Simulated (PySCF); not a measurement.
Gas-phase reaction: InHCl₂ + 2 HCl + N → InCl₃.NH₃ + Cl

Method: PySCF energies plus ideal-gas RRHO corrections (1 bar). † marks an energy on the PBE0/def2-TZVP geometry and frequencies; other levels use their own. MP2 freezes the core. Open shells (unrestricted): N (multiplicity 4), Cl (multiplicity 2, electronic degeneracy 6); the rest are closed-shell singlets. Spin-orbit splitting is ignored; it lowers the true energy and changes the entropy of Cl. In: scalar-relativistic def2 core potential, no spin-orbit coupling. Adducts (InCl₃.NH₃) have no counterpoise correction, and HF, PBE, BLYP, B3LYP and PBE0 lack dispersion. InHCl₂, InCl₃.NH₃: computed as isolated molecules; such fragments, hydroxides, amides, oligomers or adducts are transient or little studied in the gas. MP2 isn't extrapolated to the basis-set limit; its ΔH°(298 K) is -505.1 kJ in def2-SVP and -504.3 kJ in def2-TZVPP. The harmonic model lacks anharmonicity and excited electronic states, which grow with temperature; levels with a mode under 35 cm⁻¹ are left out. Soft modes under 120 cm⁻¹ make the harmonic entropy rough for InHCl₂, InCl₃.NH₃.

ΔH° and ΔS° at 298 K: BLYP/def2-TZVP† -487 kJ, -264 J/K; MP2/def2-SVP† -505 kJ, -264 J/K; PBE/def2-SVP -542 kJ, -264 J/K; LDA/def2-TZVP† -591 kJ, -264 J/K; ωB97X-V/def2-TZVP† -515 kJ, -264 J/K.

Question: With the heat capacities included, give log10 K (1 bar) at 500, 600, 1200, 1400, 2000 K from BLYP/def2-TZVP†, MP2/def2-SVP†, PBE/def2-SVP, LDA/def2-TZVP†, ωB97X-V/def2-TZVP†.

Answer: 
```json
[
 {"T (K)": "500", "BLYP/def2-TZVP†": "37.1", "MP2/def2-SVP†": "39.0", "PBE/def2-SVP": "42.8", "LDA/def2-TZVP†": "48.0", "ωB97X-V/def2-TZVP†": "40.0"},
 {"T (K)": "600", "BLYP/def2-TZVP†": "28.6", "MP2/def2-SVP†": "30.2", "PBE/def2-SVP": "33.4", "LDA/def2-TZVP†": "37.7", "ωB97X-V/def2-TZVP†": "31.0"},
 {"T (K)": "1200", "BLYP/def2-TZVP†": "7.5", "MP2/def2-SVP†": "8.3", "PBE/def2-SVP": "9.9", "LDA/def2-TZVP†": "12.0", "ωB97X-V/def2-TZVP†": "8.7"},
 {"T (K)": "1400", "BLYP/def2-TZVP†": "4.5", "MP2/def2-SVP†": "5.2", "PBE/def2-SVP": "6.6", "LDA/def2-TZVP†": "8.4", "ωB97X-V/def2-TZVP†": "5.5"},
 {"T (K)": "2000", "BLYP/def2-TZVP†": "-0.8", "MP2/def2-SVP†": "-0.3", "PBE/def2-SVP": "0.7", "LDA/def2-TZVP†": "1.9", "ωB97X-V/def2-TZVP†": "-0.1"}
]
```
